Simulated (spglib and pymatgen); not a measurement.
Pr(CuSn)₂: a form to analyse

```
Pr(CuSn)2
1.0
    4.44681     0.00000     0.00000
    0.00000     4.44681     0.00000
    0.00000     0.00000    10.64277
Pr Cu Sn
2 4 4
Direct
  0.00000   0.50000   0.23971
  0.50000   0.00000   0.76029
  0.00000   0.00000   0.00000
  0.50000   0.50000   0.00000
  0.00000   0.50000   0.63608
  0.50000   0.00000   0.36392
  0.00000   0.00000   0.50000
  0.50000   0.50000   0.50000
  0.00000   0.50000   0.87404
  0.50000   0.00000   0.12596
```

Compute the reciprocal basis b1, b2, b3 (a_i·b_j = 2π δ_ij).

rows in 1/Å:
```
1.4130  0.0000  0.0000
0.0000  1.4130  0.0000
0.0000  0.0000  0.5904
```

Zone volume 1.179 Å⁻³.

How many irreducible k-points remain of a Γ-centred 5×5×2 mesh, with time reversal?

12 of 50.

Structure: Materials Project mp-1095111, relaxed with DFT. (spglib and pymatgen; tolerance 0.01 Å.)
